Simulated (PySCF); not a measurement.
Gas-phase reaction: BrF + Cl → BrCl + F

Computed with PySCF and rigid-rotor harmonic-oscillator thermochemistry at 1 bar. † marks an energy on the PBE0/def2-TZVP geometry and frequencies; other levels use their own. MP2 and CCSD(T) freeze the core. Open shells (unrestricted): Cl (multiplicity 2), F (multiplicity 2); the rest are closed-shell singlets. Spin-orbit splitting is ignored; it lowers the true energy and changes the entropy of Cl, F. B3LYP is the form with VWN-RPA correlation. Br: all electrons, no relativistic terms. MP2 isn't extrapolated to the basis-set limit. CCSD(T) isn't extrapolated to the basis-set limit.

```tsv
level	ΔH°(298 K), kJ
B3LYP/def2-TZVP†	…
CCSD(T)/def2-SVP†	…
MP2/def2-SVP†	…
PBE0/def2-SVP†	22
PBE0/def2-TZVP	19
LDA/def2-TZVP†	63
```

Problem. What belongs in the gaps?

Solution. 
- B3LYP/def2-TZVP†, ΔH°(298 K), kJ: 37
- CCSD(T)/def2-SVP†, ΔH°(298 K), kJ: 28
- MP2/def2-SVP†, ΔH°(298 K), kJ: 39
